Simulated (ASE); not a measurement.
Mg (hcp), cell Mg64, started from the crystal [in the run: it stayed crystalline; mean temperature 298 K (target 300 K); density 1.72 g/cm³]. 

Sketch as numbers the mass-weighted velocity spectrum (vibrational or phonon density of states, unit area over THz) that the machine-learned potential CHGNet 0.3.0 (ASE) gives.


```tsv
f (THz)	total
0.3	0.000
1.0	0.006
1.7	0.085
2.4	0.15
3.1	0.28
3.8	0.26
4.5	0.23
5.2	0.22
6.0	0.13
6.7	0.030
7.4	0.012
8.1	0.007
8.8	0.005
9.5	0.003
```
Each row is the mean over a bin 0.7 THz wide; the run resolves 0.7 THz. So small a cell holds few wavevectors, so the spectrum is spikier than the bulk's.
